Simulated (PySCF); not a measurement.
Gas-phase reaction: 3 AlH₂Cl + N₂ = AlCl₃.NH₃ + NH₃ + 2 Al

Method: PySCF energies (xtb for GFN2) plus ideal-gas RRHO corrections (1 bar). † marks an energy on the PBE0/def2-TZVP geometry and frequencies; other levels use their own. 6-31G* has spherical d functions here. Open shells (unrestricted): Al (multiplicity 2); the rest are closed-shell singlets. GFN2 has no spin-polarisation term. Spin-orbit splitting is ignored; it lowers the true energy and changes the entropy of Al. Adducts (AlCl₃.NH₃) have no counterpoise correction, and HF, PBE, BLYP, B3LYP and PBE0 lack dispersion. AlH₂Cl: computed as isolated molecules; such fragments, hydroxides, amides, oligomers or adducts are transient or little studied in the gas.

M06-2X/def2-TZVP† gives ΔH°(298 K) = 173 kJ.

What do LDA/def2-TZVP†, GFN2-xTB, HF/6-31G* give?

LDA/def2-TZVP†: 121 kJ; GFN2-xTB: 780 kJ; HF/6-31G*: 191 kJ. For scale, ΔH°(298 K) is 173 kJ at this level, 201 kJ at ωB97M-V/def2-TZVP†, and runs from 121 to 780 kJ over the 19 levels computed.
